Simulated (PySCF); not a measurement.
Gas-phase reaction: 3 WO₂F₂ → 2 WO₃ + WF₆

Energies from PySCF, thermal terms from the rigid-rotor harmonic-oscillator model, ideal gas at 1 bar. † marks an energy on the PBE0/def2-TZVP geometry and frequencies. MP2 freezes the core. All species are closed-shell singlets. W: scalar-relativistic def2 core potential, no spin-orbit coupling. WO₂F₂: computed as isolated molecules; such fragments, hydroxides, amides, oligomers or adducts are transient or little studied in the gas. MP2 isn't extrapolated to the basis-set limit; its ΔH°(298 K) is 603.1 kJ in def2-SVP and 617.7 kJ in def2-TZVPP. The harmonic model lacks anharmonicity and excited electronic states, which grow with temperature; levels with a mode under 35 cm⁻¹ are left out.

ΔH° and ΔS° at 298 K: BLYP/def2-TZVP† 555 kJ, -33 J/K; HF/def2-TZVP† 687 kJ, -33 J/K; MP2/def2-SVP† 603 kJ, -33 J/K; LDA/def2-TZVP† 527 kJ, -33 J/K.

**Question.** With the heat capacities included, give log10 K (1 bar) at 500, 1000, 1400, 1800, 2000 K from BLYP/def2-TZVP†, HF/def2-TZVP†, MP2/def2-SVP†, LDA/def2-TZVP†.

**Answer.** 
```tsv
T (K)	BLYP/def2-TZVP†	HF/def2-TZVP†	MP2/def2-SVP†	LDA/def2-TZVP†
500	-59.7	-73.5	-64.7	-56.8
1000	-30.7	-37.6	-33.2	-29.2
1400	-22.4	-27.3	-24.2	-21.4
1800	-17.8	-21.6	-19.2	-17.0
2000	-16.2	-19.6	-17.4	-15.4
```
